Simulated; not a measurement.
Trial structure: Al(Me)2(NH3) (intended: bonds 2 Al–C, 1 Al–N, 6 C–H, 3 H–N), positions of C6 and N10 exchanged.

```xyz
13

Al     0.6505     0.1442     0.8455
C      1.3644     1.0063    -0.8644
H      2.2596     0.4975    -1.2402
H      1.6661     2.0434    -0.6906
H      0.6587     1.0418    -1.7042
C      0.0287    -1.6211    -0.3527
H     -1.9102    -0.3373     1.5151
H     -1.8113     1.1616     0.6031
H     -1.3299     1.1229     2.2791
N     -1.2864     0.5489     1.3480
H     -0.6560    -1.2229    -0.9888
H     -0.4165    -2.3756     0.1583
H      0.7822    -2.0098    -0.9082
```
Charge 0, spin multiplicity 2.

**Question.** Where does a relaxation with PBE0/def2-TZVP, unrestricted as run take it?

**Answer.** After 14 energy evaluations the energy has fallen by 143.8 kJ/mol and it is the intended molecule with like atoms exchanged. The end point (Cs): minimum.

Final geometry:
```xyz
13

Al     0.6583    -0.2411     0.5069
C      1.2848     1.2228    -0.6817
H      2.2201     0.9447    -1.1784
H      1.4822     2.1593    -0.1497
H      0.5589     1.4385    -1.4776
C     -0.0810    -1.8614    -0.3742
H     -1.6140    -0.0042     1.8136
H     -1.7597     0.8193     0.3990
H     -0.9529     1.4880     1.6647
N     -1.1310     0.6180     1.1736
H     -0.7869    -1.6021    -1.1750
H     -0.5971    -2.5345     0.3181
H      0.7182    -2.4476    -0.8395
```

At the end point <S²> = 0.75. Bonds are judged by distance (1.2 times the sum of covalent radii, 1.32 for bridging hydrogen, 1.5 where pieces are held stiffly; atoms across a flat four-ring of two O, N, S or halogen bridges, and doubly bridged s-block atoms, are not joined).
